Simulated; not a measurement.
# Input and output of a self-consistent single point for CaZn₃Se₄ (P-43m, 8 atoms in the cell) (unnamed code)

Method of the run: HSE06, default PAW files made with PBE (plane waves; the unnamed code).

This input was run:

Input for the unnamed code:
```yaml
crystal:
  lattice:
    - [5.97120800, 0.00000000, 0.00000000]
    - [0.00000000, 5.97120800, 0.00000000]
    - [0.00000000, 0.00000000, 5.97120800]
  atoms:
    - { symbol: Ca, position: [0.00000000, 0.00000000, 0.00000000] }
    - { symbol: Zn, position: [0.00000000, 0.50000000, 0.50000000] }
    - { symbol: Zn, position: [0.50000000, 0.00000000, 0.50000000] }
    - { symbol: Zn, position: [0.50000000, 0.50000000, 0.00000000] }
    - { symbol: Se, position: [0.73077000, 0.73077000, 0.26923000] }
    - { symbol: Se, position: [0.73077000, 0.26923000, 0.73077000] }
    - { symbol: Se, position: [0.26923000, 0.26923000, 0.26923000] }
    - { symbol: Se, position: [0.26923000, 0.73077000, 0.73077000] }
basis:
  ecutwfc: 30.9 Ry
kpoints:
  mp_grid: { grid: [3, 3, 3] }
hamiltonian:
  xc: hse06
  pseudopotentials: { kind: paw }
scf:
  occupations: { method: fixed }
output:
  forces: true
  eigenvalues: true
  stress: true
```

Output, abridged:

```
WARN output.stress: scf.convergence.dr2_threshold = 1e-7 eV (the SCF's general default) is looser than the 8e-10 eV advised for a printed stress (1e-10 eV for …
WARN output.stress: scf.exx.energy_threshold = 1e-6 eV is looser than the 8e-8 eV advised for a stress under a hybrid functional (1e-8 eV for each atom of the …
WARN dft: RAYON_NUM_THREADS=1 ignored (pool sized by the plan → 1); use --threads N
Pseudopotentials: kind: paw
Pseudopotential: Ca, paw, valence charge 10
Pseudopotential: Zn, paw, valence charge 12
Pseudopotential: Se, paw, valence charge 16
davidson cushion auto → on  (no smearing: the cushion is to keep the highest requested band from converging to the state above it …
Crystal: 8 atoms, lattice volume = 212.905 Å³
Basis set: ecut = 420.4159175005146 eV, 4139 PW (Γ), exchange–correlation on 80×80×80 points (8 copies of the dense FFT grid, shifted against one another)
Bands: 66, of which v1, the nominal top of the filled ones, is band 55 counted from 1 (54 counted from 0)
Symmetry: 24 space group operations
Space group: P-43m (ITA 215), of the structure as read, at distance tolerance 6.0e-5 Å
k-points: 4 of 27 (time reversal used)
PAW frozen core: Ca, regenerated for the run's functional, and the local potential with it
PAW frozen core: Zn, regenerated for the run's functional, and the local potential with it
PAW frozen core: Se, regenerated for the run's functional, and the local potential with it
Initial density: superposition of atomic densities (neutral atoms: chi_scale 0, normalization atom), corrected by the library's trained network
Initial wavefunctions: pseudopotential atomic-orbital guess
Eigensolver: davidson
Functional: x = pbe(κ = 0.804, μ = 0.2195149727645171), c = pbe(β = 0.06672455060314922), warm-up for x = pbe(κ = 0.804, μ = 0.2195149727645171) + 0.25 (exact − pbe) at short range (hse, ω = 0.20786987370883472 Å⁻¹), c = pbe(β = [...]
   [... inner SCF lines left out ...]
SCF 1 stopped early in 3 iterations: F = -33657.559917 eV  dr2 = 8.49e-5
Functional: x = pbe(κ = 0.804, μ = 0.2195149727645171) + 0.25 (exact − pbe) at short range (hse, ω = 0.20786987370883472 Å⁻¹), c = pbe(β = 0.06672455060314922); HSE06 as pw.x's `hse` composes it (authors' and Libxc's form: `xc: wpbeh`)
Exchange kernel: α = 0.2500, screened, ω = 0.2079 Å⁻¹, Wigner–Seitz truncation, v(0) = 1042.1614 eV·Å³, q-mesh 3×3×3, nearest image of the exchange supercell L = 17.91 Å, pair-density grid 27×27×27, without the augmentation charges, whose exchange [...]
SCF 2 stopped early in 6 iterations: F = -33664.950452 eV  dr2 = 1.80e-5
hybrid outer 1: dexx = +4.849e-2 eV, tail = 3.24e-4 eV
Exchange kernel: α = 0.2500, screened, ω = 0.2079 Å⁻¹, Wigner–Seitz truncation, v(0) = 1042.1614 eV·Å³, q-mesh 3×3×3, nearest image of the exchange supercell L = 17.91 Å, pair-density grid 27×27×27, without the augmentation charges, whose exchange [...]
SCF 3 converged in 5 iterations: F = -33664.949423 eV  dr2 = 2.64e-9
hybrid outer 2: dexx = +4.501e-6 eV, tail = 1.41e-7 eV, Δε = 5.00e-3 eV (about 1.64e-4 eV left of the loop's levels), ΔF = 3.47e-3 eV/Å (tail 1.07e-3)
Exchange kernel: α = 0.2500, screened, ω = 0.2079 Å⁻¹, Wigner–Seitz truncation, v(0) = 1042.1614 eV·Å³, q-mesh 3×3×3, nearest image of the exchange supercell L = 17.91 Å, pair-density grid 27×27×27, without the augmentation charges, whose exchange [...]
SCF 4 converged in 2 iterations: F = -33664.949423 eV  dr2 = 1.71e-9
hybrid outer 3: dexx = +1.876e-9 eV, tail = 5.22e-9 eV, Δε = 8.46e-5 eV (about 2.99e-5 eV left of the loop's levels), ΔF = 1.89e-5 eV/Å (tail 2.68e-4)
hybrid SCF converged: 3 outer / 13 inner (+3 warm-up), last move |dexx| = 1.88e-9 eV, tail = 5.22e-9 eV
Stability not checked (fock_operator)
Free energy (F): -33664.949423 eV
Frozen-core exchange: fock
Harris-Foulkes:  -33664.949423 eV  (|F-HF|=4.51e-10)
Internal energy: -33664.949423 eV  (E = F + TS)
E sigma→0 (E₀):  -33664.949423 eV
Fermi energy:    4.560597 eV
--- Per-component energies (eV) ---
  E_band       = -2076.308540
  E_kinetic    = 1140.720657
  E_local      = -17584.077521  (includes V_loc(G=0)·N_el)
  E_nonlocal   = -464.377902
  E_hartree    = 8128.989374
  E_xc         = -769.023218
  E_vxc        = -572.701394  (∫ρ·V_xc dr)
  E_exx        = -427.149007  (= α·E_x^exact, valence–valence)
  E_paw        = -13769.169764  (= ΣΔE_a)
  E_vpaw       = 0.453022  (= ΣTr[D̂ρ^β])
  E_aug_tail   = -0.003447  (compensation charges beyond the density's cutoff)
  E_ewald      = -9918.344451
  E_core_change = -2.514144  (= ΣΔE_core)
  E_smearing   = -0.000000  (= −TS)
  E_closure    = 0.000001  (closes the sum)
  Σ components = -33664.949423   (vs F -33664.949423, Δ=-7.28e-12)
--- Forces (eV/Å), atoms counted from 1 ---
  atom   1  Ca    -0.00000000     0.00000000     0.00000000
  atom   2  Zn    -0.00000000     0.00000000     0.00000000
  atom   3  Zn    -0.00000000     0.00000000    -0.00000000
  atom   4  Zn    -0.00000000    -0.00000000     0.00000000
  atom   5  Se    -0.00707478    -0.00707478     0.00707478
  atom   6  Se    -0.00707478     0.00707478    -0.00707478
  atom   7  Se     0.00707478     0.00707478     0.00707478
  atom   8  Se     0.00707478    -0.00707478    -0.00707478
  max |Σ_I F_I| component: 3.11e-16 eV/Å
--- Stress (GPa, compression-positive) ---
       -1.152848      -0.000000       0.000000
        0.000000      -1.152848      -0.000000
        0.000000      -0.000000      -1.152848
  P = ⅓ Tr σ = -1.1528 GPa (-11.528 kbar)
  The stress holds the Pulay correction. Without it, at fixed plane waves, as pw.x and ABINIT print it: P = -1.2122 GPa
--- Band table (eV) ---
  k-point 0: bands = ["-45.1422", "-45.1422", "-45.1421", "-45.1421", "-45.1421", "-45.1421", "-45.1421", "-45.1421", "-45.0714", "-45.0714", "-45.0713", "-45.0713", "-45.0713", "-45.0713", "-45.0713", "-45.0713", "-45.0518", "-45.0516", "-45.0516", [...]
  k-point 1: bands = ["-45.1422", "-45.1422", "-45.1421", "-45.1421", "-45.1421", "-45.1421", "-45.1421", "-45.1421", "-45.0714", "-45.0714", "-45.0714", "-45.0713", "-45.0713", "-45.0713", "-45.0713", "-45.0713", "-45.0517", "-45.0516", "-45.0516", [...]
  k-point 2: bands = ["-45.1422", "-45.1422", "-45.1421", "-45.1421", "-45.1421", "-45.1421", "-45.1421", "-45.1421", "-45.0714", "-45.0714", "-45.0714", "-45.0714", "-45.0714", "-45.0713", "-45.0713", "-45.0713", "-45.0517", "-45.0516", "-45.0516", [...]
  k-point 3: bands = ["-45.1422", "-45.1422", "-45.1421", "-45.1421", "-45.1421", "-45.1421", "-45.1421", "-45.1421", "-45.0714", "-45.0714", "-45.0714", "-45.0714", "-45.0714", "-45.0713", "-45.0713", "-45.0713", "-45.0517", "-45.0516", "-45.0516", [...]
```

The run converged, with 16 iterations in all over 4 SCF loops.

The starting cell comes from a database of computed structures (which also holds hypothetical and non-ambient phases and stackings), without a prior relaxation at this level. Its lattice was rescaled by a random factor within 2.5 % of one. The unnamed code's pressure includes its estimate of the finite-basis (Pulay) stress.

Cost on one core of a shared machine: roughly 3 min.
